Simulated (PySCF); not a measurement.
PySCF job for Si(H)2(vinyl)2 (C4H8Si), SMILES C=C[SiH2]C=C, ωB97X-D3(BJ)/def2-SVP. Geometry optimised at ωB97X-D3(BJ)/def2-SVP. Other conformers were not sampled.

```python
import numpy as np
from pyscf import gto, scf, dft, df
from pyscf.hessian import thermo

mol = gto.M(
    atom='''
    Si    0.00000000    0.00000000    0.66385499
    C    -1.47399404    0.46621533   -0.39447207
    C    -2.64373201   -0.18254521   -0.34463458
    C     1.47399404   -0.46621533   -0.39447206
    C     2.64373201    0.18254520   -0.34463458
    H    -0.41904527   -1.14529028    1.52841889
    H     0.41904526    1.14529029    1.52841889
    H    -1.37745439    1.30365856   -1.09962676
    H    -3.49531369    0.09717544   -0.97708898
    H    -2.80457424   -1.02798079    0.33595177
    H     1.37745438   -1.30365856   -1.09962675
    H     3.49531368   -0.09717544   -0.97708899
    H     2.80457424    1.02798078    0.33595176
    ''',
    basis='def2-SVP',
    charge=0,
    spin=0,
    max_memory=1600,
    verbose=3,
)
mf = dft.RKS(mol, xc='wb97x-d3bj').density_fit(auxbasis='def2-universal-jkfit')
mf.grids.level = 3
mf.conv_tol = 1e-11
mf.max_cycle = 100
mf.kernel()

# [left out here: the lines that compute and print the analytic Hessian (its translational invariance restored by hand, since the grid's response is missing), thermochemistry and intensities]
```

Output:

```
converged SCF energy = -446.588270946419

WARN: DFTD3 does not support analytical Hessian, using finite difference


WARN: Mole.unit (angstrom) is changed to Bohr

Mode                                 0                   1                   2
Irrep
Freq [cm^-1]                       70.5768             73.6832            185.5839
Reduced mass [au]                   2.9808              2.5008              1.9158
Force const [Dyne/A]                0.0087              0.0080              0.0389
Char temp [K]                     101.5443            106.0138            267.0139
Normal mode                   x     y     z       x     y     z       x     y     z
       0  Si                -0.00 -0.00  0.07   -0.00 -0.06 -0.00    0.00  0.00 -0.08
       1   C                 0.03  0.05  0.05    0.04 -0.05 -0.06   -0.06  0.08  0.04
       2   C                 0.07 -0.03 -0.12   -0.04  0.11  0.04   -0.00 -0.02  0.03
       3   C                -0.03 -0.05  0.05    0.04 -0.05  0.06    0.06 -0.08  0.04
       4   C                -0.07  0.03 -0.12   -0.04  0.11 -0.04    0.00  0.02  0.03
       5   H                -0.03  0.01  0.06   -0.04 -0.05 -0.00   -0.04  0.01 -0.08
       6   H                 0.03 -0.01  0.06   -0.04 -0.05  0.00    0.04 -0.01 -0.08
       7   H                 0.04  0.13  0.14    0.14 -0.15 -0.16   -0.20  0.23  0.21
       8   H                 0.10 -0.01 -0.15   -0.01  0.14  0.02   -0.09  0.03  0.17
       9   H                 0.06 -0.11 -0.22   -0.14  0.21  0.14    0.14 -0.17 -0.12
      10   H                -0.04 -0.13  0.14    0.14 -0.15  0.16    0.20 -0.23  0.21
      11   H                -0.10  0.01 -0.15   -0.01  0.14 -0.02    0.09 -0.03  0.17
      12   H                -0.06  0.11 -0.22   -0.14  0.21 -0.14   -0.14  0.17 -0.12
Mode                                 3                   4                   5
Irrep
Freq [cm^-1]                      275.7942            297.6874            467.1226
Reduced mass [au]                   2.6988              1.9326              1.2159
Force const [Dyne/A]                0.1209              0.1009              0.1563
Char temp [K]                     396.8065            428.3058            672.0854
Normal mode                   x     y     z       x     y     z       x     y     z
       0  Si                -0.00 -0.00 -0.02   -0.07 -0.01 -0.00   -0.02 -0.01 -0.00
       1   C                 0.07  0.06 -0.04    0.01  0.06 -0.07    0.03 -0.03 -0.07
       2   C                 0.12 -0.02  0.06    0.07 -0.02  0.06    0.01  0.01  0.02
       3   C                -0.07 -0.06 -0.04    0.01  0.06  0.07    0.03 -0.03  0.07
       4   C                -0.12  0.02  0.06    0.07 -0.02 -0.06    0.01  0.01 -0.02
       5   H                -0.14  0.05 -0.01   -0.18 -0.17 -0.27   -0.11  0.18  0.20
       6   H                 0.14 -0.05 -0.01   -0.18 -0.17  0.27   -0.11  0.18 -0.20
       7   H                 0.04 -0.01 -0.13   -0.05  0.03 -0.11   -0.08  0.19  0.18
       8   H                 0.07 -0.18  0.06   -0.02 -0.14  0.12   -0.14  0.23  0.31
       9   H                 0.22  0.04  0.16    0.20  0.01  0.12    0.13 -0.17 -0.18
      10   H                -0.04  0.01 -0.13   -0.05  0.03  0.11   -0.08  0.19 -0.18
      11   H                -0.07  0.18  0.06   -0.02 -0.14 -0.12   -0.14  0.23 -0.31
      12   H                -0.22 -0.04  0.16    0.20  0.01 -0.12    0.13 -0.17  0.18
Mode                                 6                   7                   8
Irrep
Freq [cm^-1]                      532.0950            615.6177            688.7962
Reduced mass [au]                   1.6597              1.8276              2.9083
Force const [Dyne/A]                0.2769              0.4081              0.8130
Char temp [K]                     765.5662            885.7368            991.0244
Normal mode                   x     y     z       x     y     z       x     y     z
       0  Si                -0.00 -0.00 -0.01   -0.08 -0.06  0.00   -0.00 -0.00 -0.10
       1   C                 0.09 -0.08 -0.04    0.02  0.05  0.05    0.04 -0.02  0.12
       2   C                 0.04  0.02  0.02    0.05  0.01  0.01    0.04  0.00  0.01
       3   C                -0.09  0.08 -0.04    0.02  0.05 -0.05   -0.04  0.02  0.12
       4   C                -0.04 -0.02  0.02    0.05  0.01 -0.01   -0.04 -0.00  0.01
       5   H                 0.21 -0.08 -0.02    0.03  0.21  0.39    0.13 -0.06 -0.11
       6   H                -0.21  0.08 -0.02    0.03  0.21 -0.39   -0.13  0.06 -0.11
       7   H                 0.05  0.11  0.18    0.14 -0.01 -0.00    0.13 -0.10  0.04
       8   H                -0.05  0.26  0.25    0.08 -0.12 -0.08    0.18  0.01 -0.18
       9   H                 0.09 -0.13 -0.16    0.06  0.07  0.09   -0.13  0.06  0.04
      10   H                -0.05 -0.11  0.18    0.14 -0.01  0.00   -0.13  0.10  0.04
      11   H                 0.05 -0.26  0.25    0.08 -0.12  0.08   -0.18 -0.01 -0.18
[...]
       1   C                -0.07 -0.02 -0.01   -0.08 -0.02 -0.01   -0.12 -0.05 -0.01
       2   C                 0.00 -0.01  0.01    0.00 -0.01  0.01    0.12  0.06 -0.00
       3   C                 0.07  0.03 -0.01   -0.07 -0.02  0.01   -0.12 -0.05  0.01
       4   C                -0.00  0.01  0.01    0.00 -0.01 -0.01    0.12  0.06  0.00
       5   H                -0.02 -0.01  0.00   -0.01 -0.00 -0.00   -0.01 -0.01 -0.01
       6   H                 0.02  0.01  0.00   -0.01 -0.00  0.00   -0.01 -0.01  0.01
       7   H                 0.07 -0.01  0.04    0.08 -0.00  0.04    0.06 -0.04  0.06
       8   H                 0.27  0.34 -0.18    0.27  0.34 -0.18   -0.00 -0.12  0.11
       9   H                 0.41  0.05  0.14    0.41  0.05  0.14   -0.14  0.05 -0.11
      10   H                -0.07  0.01  0.04    0.08 -0.00 -0.04    0.06 -0.04 -0.06
      11   H                -0.27 -0.34 -0.18    0.27  0.34  0.18   -0.00 -0.12 -0.11
      12   H                -0.41 -0.05  0.14    0.41  0.05 -0.14   -0.14  0.05  0.11
Mode                                24                  25                  26
Irrep
Freq [cm^-1]                     1710.6277           2237.4055           2237.4284
Reduced mass [au]                   4.8252              1.0510              1.0293
Force const [Dyne/A]                8.3191              3.1000              3.0358
Char temp [K]                    2461.2124           3219.1284           3219.1613
Normal mode                   x     y     z       x     y     z       x     y     z
       0  Si                 0.00 -0.00  0.00    0.01  0.04  0.00    0.00  0.00 -0.03
       1   C                -0.12 -0.05 -0.01    0.00  0.00 -0.00    0.00  0.00 -0.00
       2   C                 0.12  0.06 -0.00   -0.00 -0.00  0.00   -0.00  0.00 -0.00
       3   C                 0.12  0.05 -0.01    0.00  0.00  0.00   -0.00 -0.00 -0.00
       4   C                -0.12 -0.06 -0.00   -0.00 -0.00 -0.00    0.00 -0.00 -0.00
       5   H                -0.02  0.01  0.00   -0.18 -0.50  0.39   -0.20 -0.56  0.41
       6   H                 0.02 -0.01  0.00   -0.20 -0.55 -0.42    0.19  0.51  0.38
       7   H                 0.06 -0.04  0.06   -0.00  0.00 -0.00   -0.01 -0.00 -0.00
       8   H                -0.00 -0.12  0.11   -0.00 -0.00  0.00   -0.00 -0.00  0.00
       9   H                -0.14  0.05 -0.10   -0.00  0.00 -0.00   -0.00  0.00 -0.00
      10   H                -0.06  0.04  0.06   -0.00  0.00  0.00    0.01  0.00 -0.00
      11   H                 0.00  0.12  0.11   -0.00 -0.00 -0.00    0.00  0.00  0.00
      12   H                 0.14 -0.05 -0.10   -0.00  0.00  0.00    0.00 -0.00 -0.00
Mode                                27                  28                  29
Irrep
Freq [cm^-1]                     3143.7396           3143.8016           3167.9537
Reduced mass [au]                   1.0599              1.0600              1.0929
Force const [Dyne/A]                6.1717              6.1723              6.4622
Char temp [K]                    4523.1414           4523.2305           4557.9800
Normal mode                   x     y     z       x     y     z       x     y     z
       0  Si                -0.00 -0.00  0.00   -0.00 -0.00  0.00   -0.00 -0.00 -0.00
       1   C                 0.00 -0.01  0.01    0.00 -0.01  0.01   -0.01 -0.04  0.03
       2   C                -0.04 -0.02  0.00   -0.04 -0.02  0.00    0.01  0.01 -0.01
       3   C                 0.00 -0.01 -0.01   -0.00  0.01  0.01   -0.01 -0.04 -0.03
       4   C                -0.04 -0.02 -0.00    0.04  0.02  0.00    0.01  0.01  0.01
       5   H                -0.00  0.00 -0.00   -0.00  0.00 -0.00    0.00  0.00 -0.00
       6   H                -0.00  0.00  0.00    0.00 -0.00 -0.00    0.00  0.00  0.00
       7   H                 0.02  0.16 -0.13    0.02  0.16 -0.13    0.05  0.49 -0.41
       8   H                 0.36 -0.13  0.27    0.36 -0.13  0.27   -0.07  0.03 -0.06
       9   H                 0.06  0.35 -0.28    0.06  0.35 -0.28   -0.03 -0.15  0.12
      10   H                 0.02  0.16  0.13   -0.02 -0.16 -0.13    0.05  0.49  0.41
      11   H                 0.36 -0.13 -0.28   -0.36  0.13  0.27   -0.07  0.03  0.06
      12   H                 0.06  0.35  0.28   -0.06 -0.35 -0.28   -0.03 -0.15 -0.12
Mode                                30                  31                  32
Irrep
Freq [cm^-1]                     3168.7635           3238.7967           3238.8881
Reduced mass [au]                   1.0932              1.1175              1.1174
Force const [Dyne/A]                6.4672              6.9068              6.9065
Char temp [K]                    4559.1452           4659.9073           4660.0388
Normal mode                   x     y     z       x     y     z       x     y     z
       0  Si                 0.00  0.00 -0.00    0.00  0.00  0.00   -0.00 -0.00  0.00
       1   C                -0.01 -0.04  0.03    0.00  0.00 -0.00    0.00  0.01 -0.00
       2   C                 0.01  0.01 -0.01   -0.03  0.04 -0.05   -0.03  0.04 -0.05
       3   C                 0.01  0.04  0.03    0.00  0.00  0.00   -0.00 -0.01 -0.00
       4   C                -0.01 -0.01 -0.01   -0.03  0.04  0.05    0.03 -0.04 -0.05
       5   H                -0.00  0.00  0.00   -0.00 -0.00  0.00    0.00 -0.00  0.00
       6   H                 0.00 -0.00  0.00   -0.00 -0.00 -0.00   -0.00  0.00  0.00
       7   H                 0.05  0.49 -0.41   -0.01 -0.05  0.04   -0.01 -0.05  0.05
       8   H                -0.07  0.03 -0.06    0.37 -0.12  0.27    0.37 -0.12  0.27
       9   H                -0.03 -0.15  0.12   -0.07 -0.36  0.29   -0.07 -0.36  0.29
      10   H                -0.05 -0.49 -0.41   -0.01 -0.05 -0.04    0.01  0.05  0.05
      11   H                 0.07 -0.03 -0.06    0.37 -0.12 -0.27   -0.37  0.12  0.27
      12   H                 0.03  0.15  0.12   -0.07 -0.36 -0.29    0.07  0.36  0.29
temperature 298.1500 [K]
pressure 101325.00 [Pa]
Rotational constants [GHz] 11.89593 1.81141 1.72458
Symmetry number 2
Zero-point energy (ZPE) 0.10289 [Eh]   270127.345 [J/mol]
                           tot       elec      trans        rot        vib
Entropy [J/mol/K]       340.023      0.000    164.034    105.369     70.619
Cv [J/mol/K]            102.812      0.000     12.472     12.472     77.868
Cp [J/mol/K]            111.126      0.000     20.786     12.472     77.868
Internal energy [J/mol]                      3718.434   3718.434 281369.784
Internal energy [Eh]   -446.47827  -446.58827
Enthalpy [J/mol]                             6197.391   3718.434 281369.784
Enthalpy [Eh]          -446.47733
Gibbs free energy [J/mol]                  -42709.411 -27697.466 260314.703
Gibbs free energy [Eh] -446.51594
mode   freq/cm-1   IR/(km/mol)
   1       70.58         0.054
   2       73.68         0.045
   3      185.58         0.350
   4      275.79         0.061
   5      297.69         1.286
   6      467.12         1.536
   7      532.09        14.056
   8      615.62        49.141
   9      688.80        40.661
  10      736.51        32.727
  11      776.78         0.424
  12      877.93       331.153
  13      954.82        93.965
  14     1012.25        32.723
  15     1012.47        30.142
  16     1021.09         7.272
  17     1022.61        21.669
  18     1053.57        10.868
  19     1056.62         4.932
  20     1284.94         0.002
  21     1286.61         1.635
  22     1431.30         0.236
  23     1431.33        34.812
  24     1708.58        21.587
  25     1710.63         0.347
  26     2237.41       135.404
  27     2237.43        98.610
  28     3143.74        27.768
  29     3143.80         0.071
  30     3167.95         4.436
  31     3168.76         2.479
  32     3238.80         8.885
  33     3238.89         8.004
max |gradient| / (hartree/bohr): 2.1329198043510355e-05
APT charges: [ 1.3154 -0.4226 -0.0188 -0.4226 -0.0188 -0.2956 -0.2956  0.0201  0.0296
  0.0298  0.0201  0.0296  0.0298]
```

Self-consistency was reached.
